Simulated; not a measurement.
# C on Ni(111): change of the work function, part 3 of 4

Aim: the work function of Ni(111) at several coverages of C (fcc site), and the dipole that each adsorbate carries.

Plane-wave DFT, PBE, built-in PAW.

So far, work function, upper face (eV): step 2 (the clean slab) 5.07; step 3 (37 atoms, coverage 0.111 ML, cell 3x3) 5.34.

**4. Adsorbate added, k-mesh 6×6×1, coverage 0.25 ML**

System of this step: Ni16C (C/Ni(111)). The cell holds 17 atoms: 16 Ni and 1 C. Its edges and angles: a = 4.978 Å, b = 4.978 Å, c = 25.539 Å, α = 90.0°, β = 90.0°, γ = 60.0°. Vacuum lies along c.

Another coverage, to see how the dipoles act on each other as their distance changes.

Contents of input.yaml:

```yaml
crystal:
  lattice:
    - [4.9780317395, 0.0, 0.0]
    - [2.4890158698, 4.3111019473, 0.0]
    - [0.0, 0.0, 25.5389517795]
  atoms:
    - { symbol: Ni, position: [0.0, 0.0, 0.3524028738], spin: 0.7 }
    - { symbol: Ni, position: [0.1666666667, 0.1666666667, 0.4319782989], spin: 0.72 }
    - { symbol: Ni, position: [0.3333333333, 0.3333333333, 0.5112890844], spin: 0.72 }
    - { symbol: Ni, position: [0.0, 0.0, 0.5898036209], spin: 0.7 }
    - { symbol: Ni, position: [0.0, 0.5, 0.3524028738], spin: 0.7 }
    - { symbol: Ni, position: [0.1666666667, 0.6666666667, 0.4319782989], spin: 0.72 }
    - { symbol: Ni, position: [0.3333333333, 0.8333333333, 0.5112890844], spin: 0.72 }
    - { symbol: Ni, position: [0.0, 0.5, 0.5898036209], spin: 0.7 }
    - { symbol: Ni, position: [0.5, 0.0, 0.3524028738], spin: 0.7 }
    - { symbol: Ni, position: [0.6666666667, 0.1666666667, 0.4319782989], spin: 0.72 }
    - { symbol: Ni, position: [0.8333333333, 0.3333333333, 0.5112890844], spin: 0.72 }
    - { symbol: Ni, position: [0.5, 0.0, 0.5898036209], spin: 0.7 }
    - { symbol: Ni, position: [0.5, 0.5, 0.3524028738], spin: 0.7 }
    - { symbol: Ni, position: [0.6666666667, 0.6666666667, 0.4319782989], spin: 0.72 }
    - { symbol: Ni, position: [0.8333333333, 0.8333333333, 0.5112890844], spin: 0.72 }
    - { symbol: Ni, position: [0.5, 0.5, 0.5898036209], spin: 0.7 }
    - { symbol: C, position: [0.1666666667, 0.1666666667, 0.6475971262] }
magnetization:
  spin_polarized: true
kpoints:
  mp_grid: { grid: [6, 6, 1] }
hamiltonian:
  xc: pbe
scf:
  occupations: { method: fermi_dirac, width: 0.1 }
  convergence: { dr2_threshold: 1.0e-08 }
efield:
  axis: 3
  dipole_correction: true
  ramp_position: 0.97
  ramp_width: 0.06
relax:
  f_tol: 0.02
  max_steps: 60
  constraints: [{ sites: [0, 1, 4, 5, 8, 9, 12, 13] }]
output:
  dos: { projected: true, e_range: [-8, 4] }
  write_potential: true
  write_density: true
  volumetric_format: npy
  elf: true
```

Launch:

```console
$ dft run input.yaml --threads 4 --pin off --max-ram 16384MiB --backend cpu --events-out ev --progress --plain --runs-dir out
```

Numbers of over 12 decimals in the logs are rounded to 6 here.

The log of the run:

```text
[...]
Crystal: 17 atoms, lattice volume = 548.086 Å³
Basis set: ecut = 420 eV, 10663 PW (Γ), exchange–correlation on 72×72×360 points (8 copies of the dense FFT grid, shifted against one another)
Bands: 183, of which v1, the nominal top of the filled ones, is band 146 counted from 1 (145 counted from 0)
Symmetry: 6 space group operations
k-points: 7 of 36 (time reversal used)
[...]
Starting moments: Σ|m| = 11.36 μB on 16 of 17 sites
[...]
SCF iter   1: F=—  HF=-93664.854094 eV  |F-HF|=—  |Δ(HF+E_count)|=         —  Δρ=2.99e-2 (↑1.39e-2 ↓2.99e-2)  dr2=9.92e0  dr2_m=9.64e-1  M=11.699 μB ∫|m|=12.401 μB  β_m=1.00  ethr=3.10e-3  p=-0.000 e·Å  D=-5.70e-7 V/Å  ΔV_dip=0.00 eV  dr2_dipole=6.82e-1  V_vac-E_F(+/−)=7.30/7.30 eV  ⟨swp⟩=9.0  Hψ=12547  notcnv=0  defer=168
[...]
SCF iter  20: F=-93679.340665 eV  HF=-93679.340665 eV  |F-HF|=6.84e-10  |Δ(HF+E_count)|=   3.06e-9  Δρ=2.84e-7 (↑1.41e-7 ↓2.84e-7)  dr2=9.80e-10  dr2_m=6.07e-11  M=8.998 μB ∫|m|=10.592 μB  ethr=1.00e-12  p=-0.120 e·Å  D=-3.97e-2 V/Å  ΔV_dip=1.01 eV  dr2_dipole=1.71e-11  V_vac-E_F(+/−)=6.09/5.08 eV  ⟨swp⟩=13.9  Hψ=19217  notcnv=0
SCF 1 converged in 20 iterations: F = -93679.340665 eV  dr2 = 9.80e-10
[...]
relax step   1: F+E_penalty+E_count = -93679.34066530 eV  Δ(F+E_penalty+E_count) = +0.000e0 eV  max|allowed force component| = 4.358e0 eV/Å  Δτ_max = 0.0000 Å  (20 SCF iters, accepted)
[...]
SCF iter  13: F=-93679.999483 eV  HF=-93679.999483 eV  |F-HF|=1.07e-8  |Δ(HF+E_count)|=   1.57e-8  Δρ=6.91e-7 (↑4.55e-7 ↓6.91e-7)  dr2=4.69e-9  dr2_m=7.38e-10  M=8.842 μB ∫|m|=10.307 μB  ethr=1.75e-12  p=-0.106 e·Å  D=-3.49e-2 V/Å  ΔV_dip=0.89 eV  dr2_dipole=4.57e-10  V_vac-E_F(+/−)=5.97/5.08 eV  ⟨swp⟩=12.1  Hψ=18994  notcnv=0
SCF 2 converged in 13 iterations: F = -93679.999483 eV  dr2 = 4.69e-9
relax step   2: F+E_penalty+E_count = -93679.99948326 eV  Δ(F+E_penalty+E_count) = -6.588e-1 eV  max|allowed force component| = 3.457e0 eV/Å  Δτ_max = 0.1496 Å  (13 SCF iters, accepted)
SCF iter   1: F=—  HF=-93680.746764 eV  |F-HF|=—  |Δ(HF+E_count)|=         —  Δρ=7.60e-3 (↑7.60e-3 ↓6.20e-3)  dr2=9.51e-1  dr2_m=5.43e-2  M=8.742 μB ∫|m|=10.145 μB  β_m=1.00  ethr=7.34e-4  p=-0.106 e·Å  D=-3.49e-2 V/Å  ΔV_dip=0.89 eV  dr2_dipole=9.27e-3  V_vac-E_F(+/−)=5.97/5.08 eV  ⟨swp⟩=4.3  Hψ=6656  notcnv=0  defer=256
[...]
SCF iter  15: F=-93680.572237 eV  HF=-93680.572237 eV  |F-HF|=5.24e-10  |Δ(HF+E_count)|=   5.06e-8  Δρ=4.26e-7 (↑1.60e-7 ↓4.26e-7)  dr2=1.61e-9  dr2_m=1.55e-10  M=8.635 μB ∫|m|=9.972 μB  ethr=1.12e-12  p=-0.075 e·Å  D=-2.46e-2 V/Å  ΔV_dip=0.63 eV  dr2_dipole=1.40e-11  V_vac-E_F(+/−)=5.71/5.08 eV  ⟨swp⟩=11.6  Hψ=18409  notcnv=0
SCF 3 converged in 15 iterations: F = -93680.572237 eV  dr2 = 1.61e-9
relax step   3: F+E_penalty+E_count = -93680.57223686 eV  Δ(F+E_penalty+E_count) = -5.728e-1 eV  max|allowed force component| = 4.490e-1 eV/Å  Δτ_max = 0.1989 Å  (15 SCF iters, accepted)
[...]
relax step   4: F+E_penalty+E_count = -93680.60211441 eV  Δ(F+E_penalty+E_count) = -2.988e-2 eV  max|allowed force component| = 2.594e-1 eV/Å  Δτ_max = 0.0275 Å  (13 SCF iters, accepted)
[...]
relax step   5: F+E_penalty+E_count = -93680.61216528 eV  Δ(F+E_penalty+E_count) = -1.005e-2 eV  max|allowed force component| = 3.690e-2 eV/Å  Δτ_max = 0.0321 Å  (14 SCF iters, accepted)
SCF iter   1: F=—  HF=-93680.612935 eV  |F-HF|=—  |Δ(HF+E_count)|=         —  Δρ=3.16e-4 (↑2.51e-4 ↓3.16e-4)  dr2=1.21e-3  dr2_m=2.03e-4  M=8.606 μB ∫|m|=9.925 μB  β_m=1.00  ethr=2.48e-6  p=-0.069 e·Å  D=-2.29e-2 V/Å  ΔV_dip=0.58 eV  dr2_dipole=1.07e-4  V_vac-E_F(+/−)=5.66/5.08 eV  ⟨swp⟩=2.5  Hψ=4569  notcnv=0  defer=233
[...]
SCF iter  13: F=-93680.612548 eV  HF=-93680.612548 eV  |F-HF|=4.37e-10  |Δ(HF+E_count)|=   1.11e-9  Δρ=1.34e-7 (↑6.01e-8 ↓1.34e-7)  dr2=3.27e-10  dr2_m=2.25e-11  M=8.606 μB ∫|m|=9.925 μB  ethr=1.00e-12  p=-0.069 e·Å  D=-2.29e-2 V/Å  ΔV_dip=0.58 eV  dr2_dipole=4.97e-11  V_vac-E_F(+/−)=5.66/5.08 eV  ⟨swp⟩=9.2  Hψ=16134  notcnv=0
SCF 6 converged in 13 iterations: F = -93680.612548 eV  dr2 = 3.27e-10
relax step   6: F+E_penalty+E_count = -93680.61254828 eV  Δ(F+E_penalty+E_count) = -3.830e-4 eV  max|allowed force component| = 2.617e-3 eV/Å  Δτ_max = 0.0036 Å  (13 SCF iters, accepted)
[...]
SCF converged after 13 iterations
Magnetization: 8.6062 μB (150.3031 up, 141.6969 down)
Absolute magnetization: 9.9349 μB (∫|ρ↑−ρ↓|, with the PAW one-centre terms)
[...]
Per-site moments (μB) at R_I (Å): [(0.713628, 1.026719), (0.714771, 1.022998), (0.656490, 1.012964), (0.122002, 0.727373), (0.713628, 1.026719), (0.710460, 1.022285), (0.656490, 1.012964), (0.122002, 0.727373), (0.713628, 1.026719), (0.710460, 1.022285), (0.656490, 1.012964), (0.122002, 0.727373), (0.712780, 1.026719), (0.710460, 1.022285), (0.513010, 1.026733), (0.604786, 1.012964), (-0.015573, 0.727373)]
Free energy (F): -93680.612548 eV
[...]
Internal energy: -93679.713236 eV  (E = F + TS)
E sigma→0 (E₀):  -93680.162892 eV
Entropy (-TS):   -0.899313 eV (-52.901 meV/atom)
Fermi energy:    2.324192 eV
Dipole field:    D = -0.022883 V/Å  (p = -0.069312 e·Å, saw-weighted, corrected)
Work function:   Φ+ = 5.6631 eV   Φ− = 5.0787 eV
[...]
--- Forces (eV/Å), atoms counted from 1 ---
  atom   1  Ni    -0.01800288    -0.01039397     0.14936478
  atom   2  Ni    -0.00000000    -0.00000000    -0.09602773
  atom   3  Ni     0.00182156     0.00105168     0.00116185
  atom   4  Ni    -0.00028014    -0.00016174    -0.00077512
  atom   5  Ni     0.00000000     0.02078794     0.14936478
  atom   6  Ni    -0.01017220     0.00587292    -0.16998322
  atom   7  Ni    -0.00000000    -0.00210336     0.00116185
  atom   8  Ni     0.00000000     0.00032348    -0.00077512
  atom   9  Ni     0.01800288    -0.01039397     0.14936478
  atom  10  Ni    -0.00000000    -0.01174584    -0.16998322
  atom  11  Ni    -0.00182156     0.00105168     0.00116185
  atom  12  Ni     0.00028014    -0.00016174    -0.00077512
  atom  13  Ni     0.00000000    -0.00000000     0.15806529
  atom  14  Ni     0.01017220     0.00587292    -0.16998322
  atom  15  Ni    -0.00000000     0.00000000    -0.00033184
  atom  16  Ni    -0.00000000    -0.00000000    -0.00261658
  atom  17  C     -0.00000000     0.00000000     0.00160525
  max |Σ_I F_I| component: 7.26e-7 eV/Å
--- Band table (eV; the first three rows and the last of 14) ---
  k-point 0 ↑: bands = [... 142 lower, 1.9127, 1.9127, 1.9152, 1.9824, 2.0222, 2.0222, 2.1032, 2.2798, ... 33 higher]
  k-point 1 ↑: bands = [... 142 lower, 1.7770, 1.7828, 1.8084, 1.8223, 1.8481, 1.9093, 1.9247, 2.5174, ... 33 higher]
  k-point 2 ↑: bands = [... 142 lower, 1.6229, 1.6995, 1.7089, 1.7485, 1.7876, 1.8105, 1.8252, 2.0914, ... 33 higher]
  k-point 6 ↓: bands = [... 142 lower, 2.3002, 2.3134, 2.3139, 2.3509, 2.3705, 2.3805, 2.3931, 2.3980, ... 33 higher]
--- Relaxed structure (6 steps of the walk, 6 accepted, 0 SCFs on fresh bases) ---
  F+E_penalty+E_count = -93680.61254828 eV   max|allowed force component| = 2.617e-3 eV/Å
  atoms:
    - { symbol: Ni, position: [-1.7959490104491818e-17, -1.7959490104491818e-17, 0.352403] }
    - { symbol: Ni, position: [0.166667, 0.166667, 0.431978] }
    - { symbol: Ni, position: [0.333564, 0.333564, 0.511065] }
    - { symbol: Ni, position: [-0.00320244, -0.00320244, 0.593289] }
    - { symbol: Ni, position: [0.0, 0.500000, 0.352403] }
    - { symbol: Ni, position: [0.166667, 0.666667, 0.431978] }
    - { symbol: Ni, position: [0.333564, 0.832873, 0.511065] }
    - { symbol: Ni, position: [-0.00320244, 0.506405, 0.593289] }
    - { symbol: Ni, position: [0.500000, -1.7959490104491818e-17, 0.352403] }
    - { symbol: Ni, position: [0.666667, 0.166667, 0.431978] }
    - { symbol: Ni, position: [0.832873, 0.333564, 0.511065] }
    - { symbol: Ni, position: [0.506405, -0.00320244, 0.593289] }
    - { symbol: Ni, position: [0.500000, 0.500000, 0.352403] }
    - { symbol: Ni, position: [0.666667, 0.666667, 0.431978] }
    - { symbol: Ni, position: [0.833333, 0.833333, 0.511572] }
    - { symbol: Ni, position: [0.500000, 0.500000, 0.589092] }
    - { symbol: C, position: [0.166667, 0.166667, 0.631736] }
```

Run time: 7.7 min. Hardware: 4 threads of Arm Neoverse V1, shared host; peak memory 3 GiB; 30 min of CPU time.

Step by step:

```
step  energy less that of the first step (eV)  largest force component (eV/Å)
   1                                   0.0000                          4.3581
   2                                  -0.6588                          3.4566
   3                                  -1.2316                          0.4490
   4                                  -1.2614                          0.2594
   5                                  -1.2715                          0.0369
   6                                  -1.2719                          0.0026
```

The run keeps the 6 symmetry operations that it works with, so distortions that break them were not tested.

The atoms that moved most (Å):

```
atom      dx      dy      dz  length
 C17   0.000   0.000  -0.405   0.405
 Ni4  -0.024  -0.014   0.089   0.093
Ni12   0.024  -0.014   0.089   0.093
 Ni8   0.000   0.028   0.089   0.093
Ni16   0.000   0.000  -0.018   0.018
Ni15   0.000   0.000   0.007   0.007
 Ni7   0.000  -0.002  -0.006   0.006
Ni11  -0.002   0.001  -0.006   0.006
```

The relaxed structure:

```
Ni C
1.0
     4.97803    0.00000    0.00000
     2.48902    4.31110    0.00000
     0.00000    0.00000   25.53895
Ni C
16 1
Direct
  0.00000 0.00000 0.35240
  0.16667 0.16667 0.43198
  0.33356 0.33356 0.51107
  0.99680 0.99680 0.59329
  0.00000 0.50000 0.35240
  0.16667 0.66667 0.43198
  0.33356 0.83287 0.51107
  0.99680 0.50640 0.59329
  0.50000 0.00000 0.35240
  0.66667 0.16667 0.43198
  0.83287 0.33356 0.51107
  0.50640 0.99680 0.59329
  0.50000 0.50000 0.35240
  0.66667 0.66667 0.43198
  0.83333 0.83333 0.51157
  0.50000 0.50000 0.58909
  0.16667 0.16667 0.63174
```

Numbers from this step:

```yaml
energy_at_zero_smearing: -93680.1629 eV
total_moment: 8.606 μB
work_function_upper_face: 5.663 eV
work_function_lower_face: 5.079 eV
dipole_along_the_normal: -0.06931 e·Å
step_between_the_vacuum_levels: 0.5844 eV
```

The density of states has structure finer than the step of the table below, so its rows give means over 0.25 eV, whole bins alone (the curve runs from -8 to 1.98 eV). Peaks (eV: height): total -2.110: 55.0, -1.560: 76.0, -1.440: 64.6, -1.110: 52.9, -1.020: 53.5, -0.630: 65.6, -0.570: 60.0; up -2.170: 34.6, -2.080: 35.9, -1.560: 44.8, -1.290: 36.0, -0.840: 41.1, -0.690: 43.9, -0.630: 42.9; down -1.560: 31.3, -1.440: 50.0, -1.320: 30.0, -0.570: 31.2, -0.150: 32.1, -0.030: 34.6, 0.090: 30.9.

The density of states by energy, zero at the Fermi level; means over each step; values in states/eV a cell:

```
energy (eV)  total     up   down
      -7.75  0.975  0.492  0.483
      -7.50  0.954  0.478  0.476
      -7.25   1.04  0.522  0.518
      -7.00   1.75  0.846  0.899
      -6.75   2.05   1.03   1.02
      -6.50   1.95  0.972  0.973
      -6.25   2.90   1.48   1.42
      -6.00   2.23   1.17   1.06
      -5.75   3.22   1.39   1.84
      -5.50   1.72  0.869  0.853
      -5.25   5.62   3.25   2.37
      -5.00   6.34   3.63   2.71
      -4.75   9.69   5.45   4.24
      -4.50   13.4   8.00   5.41
      -4.25   15.0   9.85   5.12
      -4.00   21.1   10.9   10.2
      -3.75   21.0   14.8   6.14
      -3.50   20.9   10.6   10.3
      -3.25   28.8   16.7   12.0
      -3.00   27.7   11.8   15.9
      -2.75   33.4   19.3   14.1
      -2.50   32.9   20.2   12.6
      -2.25   39.4   24.7   14.7
      -2.00   42.1   22.9   19.2
      -1.75   37.8   15.1   22.7
      -1.50   49.3   21.1   28.2
      -1.25   44.3   24.8   19.4
      -1.00   42.9   24.7   18.2
      -0.75   55.8   35.7   20.2
      -0.50   40.1   18.7   21.4
      -0.25   25.8   4.07   21.7
       0.00   30.5   4.09   26.4
       0.25   22.1   3.75   18.4
       0.50   7.86   3.06   4.80
       0.75   8.70   3.14   5.56
       1.00   5.58   2.50   3.08
       1.25   9.35   5.96   3.39
       1.50   6.53   1.35   5.18
       1.75   2.93   1.06   1.87
```

Projected DOS per atom over height of the atomic layer and energy from the Fermi level. Layers: Ni4 Ni4 Ni4 Ni4 C from below.

Values in states/eV, 22 rows by 5 columns, each cell a mean:
```
0.21 0.22 0.16 0.19 0.53
0.33 0.30 0.29 0.30 0.89
0.35 0.28 0.34 0.42 0.92
0.83 0.83 0.81 0.61 0.70
1.96 1.81 1.78 1.30 0.42
2.69 2.33 2.76 2.53 0.29
3.24 2.51 2.59 2.96 0.30
3.49 2.48 2.61 2.53 0.38
2.93 2.17 2.11 2.54 0.32
2.51 2.43 2.35 2.29 0.30
1.53 1.89 1.81 1.94 0.38
1.30 1.67 1.80 1.68 0.52
0.96 1.67 1.43 0.84 0.55
0.61 1.32 1.06 0.94 1.20
0.38 0.68 0.61 0.89 1.52
0.29 0.37 0.36 0.50 0.63
0.10 0.14 0.14 0.15 0.17
0.11 0.21 0.20 0.14 0.12
0.13 0.13 0.18 0.11 0.10
0.08 0.15 0.18 0.06 0.05
0.03 0.11 0.09 0.02 0.02
0.03 0.11 0.09 0.01 0.02
```
Columns: height of the atomic layer (Å) from 9 to 16.1 (not evenly spaced); rows upwards: energy from the Fermi level (eV) from -7.96 to 1.95.

Projected DOS per atom, spin up over height of the atomic layer and energy from the Fermi level. Layers: Ni4 Ni4 Ni4 Ni4 C from below.

Ten even steps from '0' (0.01 states/eV) to '9' (2.00 states/eV), each cell a mean:
```
00001
00002
00002
00012
00111
55760
97780
85660
85450
87760
45540
33441
35421
14322
12123
01011
00000
00000
00000
00000
00000
00000
```
Columns: height of the atomic layer (Å) from 9 to 16.1 (not evenly spaced); rows upwards: energy from the Fermi level (eV) from -7.96 to 1.95.

Projected DOS per atom, spin down over height of the atomic layer and energy from the Fermi level. Layers: Ni4 Ni4 Ni4 Ni4 C from below.

Ten even steps from '_' (0.01 states/eV) to '@' (1.86 states/eV), each cell a mean:
```
________..
________::
..__....::
------....
@@%%%%++__
%%**##**__
**++**##__
@@##****..
##****##__
==++==++__
--==--++__
::======..
..::::::..
..::::::--
__....::==
______....
__________
__________
__________
__________
__________
__________
```
Columns: height of the atomic layer (Å) from 9 to 16.1 (not evenly spaced); rows upwards: energy from the Fermi level (eV) from -7.96 to 1.95.

Site moment by atom:

```
atom  site moment (μB)
 Ni1             0.714
 Ni2             0.715
 Ni3             0.656
 Ni4             0.122
 Ni5             0.714
 Ni6             0.710
 Ni7             0.656
 Ni8             0.122
 Ni9             0.714
Ni10             0.710
Ni11             0.656
Ni12             0.122
Ni13             0.713
Ni14             0.710
Ni15             0.513
Ni16             0.605
 C17            -0.016
```

Spin density in the ca plane at fractional y = 0.167, with atoms of Ni and C within 0.2 Å of it.

Ten even steps from '0' (0.0 e/Å³) to '9' (2.0 e/Å³), each cell a mean:
```
00000000000000000000000000000000000000000000
00000000000000000000000000000000000000000000
00000000010000000000000000000000000000000000
00000000275000000000000000000000000000000000
00000000285000000000000000000000000000000000
00000000011000000000000000000000000000000000
00000000000000000000000000000000000000000000
00000000000000000000000000000000000000000000
00000000000000000000000000000000000000000000
00000000132000000000000000000000000000000000
00000000297000000000000000000000000000000000
00000000143000000000000000000000000000000000
00000000000000000000000000000000000000000000
```
Columns run along c (16.0 Å, from fractional 0.30 to 0.93 of the cell), rows up along a (5.0 Å). Atoms in or near the plane, at fractional coordinates: Ni at (0.43, 0.17), Ni at (0.43, 0.67), C at (0.63, 0.17).

Valence density in the ca plane at fractional y = 0.167, with atoms of Ni and C within 0.2 Å of it. It is the smooth field of the valence electrons, not physical close to the nuclei.

Ten steps, logarithmic in the rise over the least value, from '0' (0 e/Å³) to '9' (41 e/Å³), each cell a mean:
```
00123211111111232111232100000000000000000000
00122111111111232111221000000000000000000000
00111111354211111101111000000000000000000000
00011112698411111000110000000000000000000000
00011112698411110000110000000000000000000000
00111111465211111001111000000000000000000000
00122111121111222111221000000000000000000000
00123211111111232111232100000000000000000000
00122111232111221111122211000000000000000000
00011112577311111000122332000000000000000000
00011112799411110000123332100000000000000000
00011112587311111000122332000000000000000000
00112111233111121101122221000000000000000000
```
Columns run along c (16.0 Å, from fractional 0.30 to 0.93 of the cell), rows up along a (5.0 Å). Atoms in or near the plane, at fractional coordinates: Ni at (0.43, 0.17), Ni at (0.43, 0.67), C at (0.63, 0.17).

ELF of down spins in the ca plane at fractional y = 0.167, with atoms of Ni and C within 0.2 Å of it. It is the smooth field of the valence electrons, not physical close to the nuclei.

Ten even steps from '0' (0.00) to '9' (0.82), each cell a mean:
```
11222223323332222222222466421000000000000000
22222223222232222222222222100000000000000000
23222232233223222232222221000000000000000000
33433432466323333333333321000000000000000000
33443432476323333333333321000000000000000000
23322232233223222232222221000000000000000000
22222223222232222222222222100000000000000000
11222223323332222222222355421000000000000000
22222222222232222222225799752100000000000000
23332332354223322222257789974100000000000000
34444432476323433222366249984200000000000000
33333332355223332222358679974100000000000000
22222232222232222222225899852100000000000000
```
Columns run along c (16.0 Å, from fractional 0.30 to 0.93 of the cell), rows up along a (5.0 Å). Atoms in or near the plane, at fractional coordinates: Ni at (0.43, 0.17), Ni at (0.43, 0.67), C at (0.63, 0.17).

The relaxation took 6 steps and lowered the energy by 1.3 eV; the largest force on the free atoms ends at 0.0026 eV/Å.

By hand: a sheet of dipoles makes a step −p/(ε₀A) in the electron's potential. With e/ε₀ = 180.95 V·Å, p = -0.06931 e·Å and A = 21.46 Å², that is −180.95 × (-0.06931) / 21.46 = +0.584 eV, and the two vacuum levels of the run differ by +0.584 eV.

The covered face has 5.66 eV, +0.59 eV against the clean one; the bare back face has moved by -0.00 eV, a measure of how thin the slab is.

[end of part 3 of 4]

[Logs are printed without paths, hosts, clocks, repeated set-up lines and the standing remarks that a program may print on its own settings, such as how far it seeks lower states.]

[Hosts, paths, dates, database ids (printed as entryN), source tags and the programs' standing remarks are cut or masked in the printed files.]

[Maps of the electrostatic potential energy from the program leave out the sawtooth potential of an applied field or a dipole correction, so their vacuum need not be flat; planar profiles and work functions include it.]
